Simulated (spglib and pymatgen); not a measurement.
Total pair distribution g(r) of the ideal crystal, all pairs weighted alike, broadened by a Gaussian of σ = 0.08 Å:

```tsv
r (Å)	g(r)
2.4	0.00
2.5	0.06
2.6	0.84
2.7	3.47
2.8	4.05
2.9	1.20
3.0	0.74
3.1	2.96
3.2	4.02
3.3	1.80
3.4	0.22
3.5	0.05
3.6	0.41
3.7	0.89
3.8	0.86
3.9	0.86
4.0	0.32
4.1	0.03
4.2	0.08
4.3	0.47
4.4	0.64
4.5	0.85
4.6	1.83
4.7	1.10
4.8	0.15
4.9	0.01
5.0	0.03
5.1	0.54
5.2	2.12
5.3	2.40
5.4	1.11
5.5	1.69
5.6	3.81
5.7	2.15
5.8	0.86
5.9	0.99
6.0	0.39
```

**Question.** To which candidate does the pair distribution belong?
A. PrYAl4, F-43m (No. 216), a = b = c = 7.9583 Å, α = β = γ = 90.00°
B. Y2AlFe3, R-3m, hexagonal axes (No. 166), a = b = 5.2907 Å, c = 13.0981 Å, α = β = 90.00°, γ = 120.00°
C. PrYAl6, P-6m2 (No. 187), a = b = 6.4310 Å, c = 4.5923 Å, α = β = 90.00°, γ = 120.00°
D. PrNdAl4, F-43m (No. 216), a = b = c = 8.0400 Å, α = β = γ = 90.00°

**Answer.** C, PrYAl6, P-6m2 (No. 187), a = b = 6.4310 Å, c = 4.5923 Å, α = β = 90.00°, γ = 120.00°

Other candidates: PrNdAl4, DFT-relaxed, Materials Project mp-1219707; Y2AlFe3, DFT-relaxed, Materials Project mp-1216110; PrYAl4, DFT-relaxed, Materials Project mp-1219708.

Coordinates from mp-1219715 of the Materials Project (computed, not measured). By spglib and pymatgen, symprec 0.01 Å.
